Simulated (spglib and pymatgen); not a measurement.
Space group Amm2 (No. 38); a = 4.079 Å, b = 4.007 Å, c = 21.503 Å, α = 90.00°, β = 90.00°, γ = 90.00°

```
atom  site  symmetry       x       y       z
----  ----  --------  ------  ------  ------
Y       2b       mm2  0.5000  0.5000  0.7226
Y       2b       mm2  0.5000  0.5000  0.3861
Co      2a       mm2  0.0000  0.0000  0.4455
Ge      2b       mm2  0.5000  0.5000  0.9999
Ge      2b       mm2  0.5000  0.5000  0.1165
Ge      2a       mm2  0.0000  0.0000  0.0009
Ge      2a       mm2  0.0000  0.0000  0.1185
Ge      2a       mm2  0.0000  0.0000  0.3390
Ge      2a       mm2  0.0000  0.0000  0.7639
```

All Ge atoms are moved by 0.15 Å along [111], the rest is kept.

Task: Give the symmetry of the changed crystal and its independent sites.

Result: Triclinic, point group 1 (order 1, from 4), Pearson symbol aP9. (No energy is implied.) Sites in one of the equivalent settings:

Space group P1 (No. 1); a = 4.0071 Å, b = 4.0789 Å, c = 10.9365 Å, α = γ = 90.00°, β = 100.56°

```json
[
 {"atom": "Y", "site": "1a", "symmetry": "1", "x": "0.2226", "y": "0.5000", "z": "0.4452"},
 {"atom": "Y", "site": "1a", "symmetry": "1", "x": "0.8861", "y": "0.5000", "z": "0.7722"},
 {"atom": "Co", "site": "1a", "symmetry": "1", "x": "0.4455", "y": "0.0000", "z": "0.8910"},
 {"atom": "Ge", "site": "1a", "symmetry": "1", "x": "0.4999", "y": "0.5067", "z": "0.0133"},
 {"atom": "Ge", "site": "1a", "symmetry": "1", "x": "0.6165", "y": "0.5067", "z": "0.2465"},
 {"atom": "Ge", "site": "1a", "symmetry": "1", "x": "0.0009", "y": "0.0067", "z": "0.0153"},
 {"atom": "Ge", "site": "1a", "symmetry": "1", "x": "0.1185", "y": "0.0067", "z": "0.2505"},
 {"atom": "Ge", "site": "1a", "symmetry": "1", "x": "0.3390", "y": "0.0067", "z": "0.6915"},
 {"atom": "Ge", "site": "1a", "symmetry": "1", "x": "0.7639", "y": "0.0067", "z": "0.5413"}
]
```

Coordinates from mp-1206790 of the Materials Project (computed, not measured). (spglib and pymatgen; tolerance 0.01 Å.)
